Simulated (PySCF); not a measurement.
Gas-phase reaction: InBr₃ + 2 H₂ → InH + 3 HBr

Energies from PySCF, thermal terms from the rigid-rotor harmonic-oscillator model, ideal gas at 1 bar. † marks an energy on the PBE0/def2-TZVP geometry and frequencies; other levels use their own. MP2 freezes the core. All species are closed-shell singlets. In: scalar-relativistic def2 core potential, no spin-orbit coupling. Br: all electrons, no relativistic terms. InH: computed as isolated molecules; such fragments, hydroxides, amides, oligomers or adducts are transient or little studied in the gas. MP2 isn't extrapolated to the basis-set limit; its ΔH°(298 K) is 373.3 kJ in def2-SVP and 368.4 kJ in def2-TZVPP. The harmonic model lacks anharmonicity and excited electronic states, which grow with temperature; levels with a mode under 35 cm⁻¹ are left out. Soft modes under 120 cm⁻¹ make the harmonic entropy rough for InBr₃.

```csv
level,"ΔE electronic, kJ","ΔH°(298 K), kJ","ΔS°(298 K), J/K","ΔG°(600 K), kJ"
M06-2X/def2-TZVP†,406,401,168,303
MP2/def2-SVP†,378,373,168,275
PBE/def2-TZVP†,339,334,168,236
PBE0/def2-TZVP,353,348,168,250
r2SCAN/def2-TZVP†,379,374,168,276
LDA/def2-TZVP†,353,348,168,250
ωB97X-V/def2-TZVP†,369,365,168,267
```
ΔH° is lowest at PBE/def2-TZVP† and highest at M06-2X/def2-TZVP†. No reference value is set beside these.
